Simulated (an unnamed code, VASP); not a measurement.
# NiTeSe (1T-NiSeTe monolayer) in two plane-wave programs, part 2 of 2

One calculation is typed for both programs; each brings its own data sets. How far apart do they land? Of the first pair: The structure shown is the start of the unnamed-code relaxation below; VASP solves that cell, so the two are compared at the walk's first step.

VASP 6.6.1 and the unnamed code.

So far: The starting structure; the unnamed code: relaxation, PBE with D3(BJ); VASP: single point, PBE with D3(BJ), start cell, pair 1.

## (3) VASP: single point, PBE with D3(BJ), start cell, pair 1 (continued)

Level of this step: PBE with D3(BJ), no spin polarisation; plane waves and PAW (Te, Ni, Se) (VASP).

Numbers of over 12 decimals in the logs are rounded to 6 here.

Parts of OUTCAR (step 3):

```text
ion  position               nearest neighbor table
   1  0.667  0.333  0.467-   2 2.52   2 2.52   2 2.52   3 3.16   3 3.16   3 3.16
   2  0.000  0.000  0.505-   3 2.34   3 2.34   3 2.34   1 2.52   1 2.52   1 2.52
   3  0.333  0.667  0.533-   2 2.34   2 2.34   2 2.34   1 3.16   1 3.16   1 3.16

  LATTYP: Found a hexagonal cell.
 ALAT       =     3.6650000000
 C/A-ratio  =     9.7546750341

 Subroutine GETGRP returns: Found  6 space group operations
 (whereof  6 operations were pure point group operations)

The static configuration has the point symmetry C_3v.

 Found     19 irreducible k-points:

   k-points           NKPTS =     19   k-points in BZ     NKDIM =     19   number of bands    NBANDS=     17

   dimension x,y,z NGX =    28 NGY =   28 NGZ =  270
   dimension x,y,z NGXF=    56 NGYF=   56 NGZF=  540

   ENCUT  =  520.0 eV  38.22 Ry    6.18 a.u.   6.81  6.81 66.47*2*pi/ulx,y,z

   NELECT =      22.0000    total number of electrons

 k-points in reciprocal lattice and weights: Automatic mesh
   0.00000000  0.00000000  0.00000000       0.007
   0.08333333 -0.00000000  0.00000000       0.042
   0.16666667 -0.00000000  0.00000000       0.042
   0.25000000 -0.00000000  0.00000000       0.042
   0.33333333 -0.00000000  0.00000000       0.042
   0.41666667 -0.00000000  0.00000000       0.042
   0.50000000 -0.00000000  0.00000000       0.021
   0.08333333  0.08333333  0.00000000       0.042
   0.16666667  0.08333333  0.00000000       0.083
[...]
0.33333333  0.25000000  0.00000000       0.083
   0.33333333  0.33333333  0.00000000       0.014

 dipolmoment           0.000000      0.000000      0.047131 electrons x Angstroem

 average (electrostatic) potential at core
       1 -98.0023       2 -95.0367       3 -61.6999

 E-fermi :  -2.8169

 k-point     1 :       0.0000    0.0000    0.0000
  band No.  band energies     occupation
    ...
      7      -5.4926      2.00000
      8      -4.7464      2.00000
      9      -3.3379      1.99994
     10      -2.8633      1.43303
     11      -2.8633      1.43300
     12      -1.3123      0.00000
     13      -1.3123      0.00000
     14       0.6454      0.00000
     15       1.4547      0.00000
     16       1.5605      0.00000
    ...

 k-point     2 :       0.0833   -0.0000    0.0000
  band No.  band energies     occupation
    ...
      7      -5.5326      2.00000
      8      -4.7653      2.00000
      9      -3.4437      1.99999
     10      -3.1628      1.99802
     11      -3.0587      1.98424
     12      -1.6611      0.00000
     13      -1.2975      0.00000
     14       0.8171      0.00000
     15       1.5876      0.00000
     16       1.7097      0.00000
    ...

 k-point     3 :       0.1667   -0.0000    0.0000
  band No.  band energies     occupation
    ...
      7      -5.6375      2.00000
      8      -4.9217      2.00000
      9      -4.1632      2.00000
     10      -3.5266      2.00000
     11      -2.9737      1.91662
     12      -2.4087      0.00057
     13      -1.2899      0.00000
     14       1.1473      0.00000
     15       1.8865      0.00000
     16       1.9364      0.00000
    ...

 Edisp (eV)   -0.87236

  Total       1.83276     1.83276     2.50206     0.00000     0.00000     0.00000
  in kB       7.06076     7.06076     9.63923     0.00000     0.00000     0.00000
  external pressure =        7.92 kB  Pullay stress =        0.00 kB

  energy-cutoff  :      520.00
  volume of cell :      415.88
      direct lattice vectors                 reciprocal lattice vectors
     3.665000000  0.000000000  0.000000000     0.272851296  0.157530774  0.000000000
    -1.832500000  3.173983000  0.000000000     0.000000000  0.315061549  0.000000000
     0.000000000  0.000000000 35.750884000     0.000000000  0.000000000  0.027971336

 POSITION                                       TOTAL-FORCE (eV/Angst)
 -----------------------------------------------------------------------------------
      1.83250      1.05799     16.70000         0.000000      0.000000     -0.678257
      0.00000      0.00000     18.06119         0.000000     -0.000000     -0.919214
     -0.00000      2.11599     19.05088        -0.000000     -0.000000      1.597470
 -----------------------------------------------------------------------------------
    total drift:                                0.000000     -0.000015     -0.002170

  FREE ENERGIE OF THE ION-ELECTRON SYSTEM (eV)
  ---------------------------------------------------
  free  energy   TOTEN  =       -13.3304156699 eV

  energy  without entropy=      -13.3134623823  energy(sigma->0) =      -13.32193903

 vacuum level on the upper side and lower side of the slab         2.109         1.375

 total charge
# of ion       s       p       d       tot
------------------------------------------
    1        1.402   1.899   0.063   3.363
    2        0.477   0.622   8.397   9.496
    3        1.479   2.276   0.065   3.820
--------------------------------------------------
tot          3.358   4.797   8.524  16.679

[... 3 further parts left out ...]
```

This run has no spin polarisation, so a moment on Ni, if there is one, isn't seen.

## (4) Comparison

Known differences besides the potentials themselves: the unnamed code cuts the interaction across the vacuum, VASP repeats the sheet with a dipole correction (LDIPOL); the data sets hold 50 valence electrons in the unnamed code (on its default PAW (the set named soft_2) files) and 22 in VASP; the cutoff is 420 eV in the unnamed code and 520 eV in VASP. Total energies have different zeros and are not compared.

Forces (eV/Å; atoms numbered as in POSCAR):

```csv
atom,"unnamed code x, y, z","VASP x, y, z"
Te1,"0.000, 0.000, -0.683","0.000, 0.000, -0.678"
Ni2,"0.000, 0.000, -0.934","0.000, 0.000, -0.919"
Se3,"0.000, 0.000, 1.617","0.000, 0.000, 1.597"
```

The forces differ by 8.2 meV/Å r.m.s., which is 1.3 % of the r.m.s. force of 0.655 eV/Å (both taken over all components). Where the cell holds vacuum, a pressure given here is an average over it and none of the material.

## (5) the unnamed code: relaxation, PBE with D3(BJ)

This run makes the geometry at which the two programs are then compared.

The structure compared here is the end of the unnamed-code relaxation.

This is the run of step 2 again, met here at its other cell.

## (6) VASP: single point, PBE with D3(BJ), relaxed cell, pair 2

The same cell, functional, mesh and smearing now go to VASP, with its own data sets.

INCAR reads:

```
SYSTEM = NiTeSe
PREC = Accurate
ENCUT = 520
EDIFF = 1E-06
NELM = 120
ISMEAR = -1
SIGMA = 0.05
LREAL = .FALSE.
ALGO = Normal
GGA = PE
IVDW = 12
NBANDS = 17
LASPH = .TRUE.
LORBIT = 11
LWAVE = .FALSE.
LCHARG = .FALSE.
ISIF = 2
LDIPOL = .TRUE.
IDIPOL = 3
DIPOL = 0.5 0.5 0.502
LVHAR = .TRUE.
GGA_COMPAT = .FALSE.
NELMDL = -8
```

POSCAR reads:

```
NiTeSe
1.0
    3.5927415940      0.0000000000      0.0000000000
   -1.7963707970      3.1114054896      0.0000000000
    0.0000000000      0.0000000000     35.7508841650
Te Ni Se
1 1 1
Direct
    0.6666666667      0.3333333333      0.4632242495
    0.0000000000      0.0000000000      0.5038751141
    0.3333333333      0.6666666667      0.5380963509
```

KPOINTS reads:

```
Automatic mesh
0
Gamma
12 12 1
0 0 0
```

PAW data sets: Te, Ni and Se (PBE family, release 64).

Launch:

```bash
mpirun -np 1 vasp_std
```

What it wrote:

```text
[... set-up lines as in an earlier step ...]
 entering main loop
       N       E                     dE             d eps       ncg     rms          rms(c)
DAV:   1     0.148506109172E+03    0.14851E+03   -0.66837E+03   646   0.890E+02
DAV:   2     0.330460676599E+01   -0.14520E+03   -0.13739E+03   875   0.200E+02
DAV:   3    -0.137188621215E+02   -0.17023E+02   -0.16609E+02   818   0.733E+01
DAV:   4    -0.142877215780E+02   -0.56886E+00   -0.56541E+00   901   0.152E+01
[...]
DAV:  26    -0.126368690899E+02   -0.37182E-05   -0.27116E-08   695   0.110E-03    0.422E-04
DAV:  27    -0.126368726437E+02   -0.35538E-05   -0.88615E-08   605   0.177E-03    0.477E-04
DAV:  28    -0.126368735749E+02   -0.93120E-06   -0.14324E-08   677   0.143E-03
   1 F= -.13521044E+02 E0= -.13513504E+02  d E =-.150812E-01
```

From OUTCAR (step 6):

```text
 Edisp (eV)   -0.88417

  Total      -0.01669    -0.01669     0.01916     0.00000    -0.00000     0.00000
  in kB      -0.06693    -0.06693     0.07679     0.00000    -0.00000     0.00000
  external pressure =       -0.02 kB  Pullay stress =        0.00 kB

 POSITION                                       TOTAL-FORCE (eV/Angst)
 -----------------------------------------------------------------------------------
      1.79637      1.03714     16.56068        -0.000000      0.000000     -0.009211
      0.00000      0.00000     18.01398        -0.000000      0.000000      0.001227
     -0.00000      2.07427     19.23742         0.000000     -0.000000      0.007984
 -----------------------------------------------------------------------------------
    total drift:                                0.000000     -0.000000      0.000828

  FREE ENERGIE OF THE ION-ELECTRON SYSTEM (eV)
  ---------------------------------------------------
  free  energy   TOTEN  =       -13.5210443429 eV

  energy  without entropy=      -13.5059631068  energy(sigma->0) =      -13.51350372

[... 1 part as in an earlier step ...]

[... 2 further parts left out ...]
[key lines of the parts left out:]
E-fermi :  -2.9746
```

## (7) Differences

What differs besides the data sets and the points named for the pairs above, as far as they apply: the data sets hold 50 valence electrons in the unnamed code (on its default PAW (the set named soft_2) files) and 22 in VASP. Total energies have different zeros and are not compared.

The largest component of a force difference here is 10 meV/Å. Where the cell holds vacuum, a pressure given here is an average over it and none of the material.

## (8) Outcome

```json
{"r.m.s. force difference (single point, PBE with D3(BJ), start cell, pair 1)": "1.3 % of the r.m.s. force", "r.m.s. force difference (single point, PBE with D3(BJ), relaxed cell, pair 2)": "4.3 meV/Å"}
```

The r.m.s. force difference is 1.3 % of the r.m.s. force (single point, PBE with D3(BJ), start cell, pair 1), within the 3 % picked in this series as the mark of a large difference. The data sets hold unlike numbers of valence electrons (50 in the unnamed code and 22 in VASP), so part of the differences may come from the potentials. How closely two codes agree says nothing of how well the functional describes the real material.

[Lines on the potential files, build, host, timing and source positions are cut from VASP's logs without a mark.]

[Logs are printed without paths, hosts, clocks, repeated set-up lines and the standing remarks that a program may print on its own settings, such as how far it seeks lower states.]

[Hosts, paths, dates, database ids (printed as entryN), source tags and the programs' standing remarks are cut or masked in the printed files.]

[VASP runs that did not converge can be left out without a line of their own.]
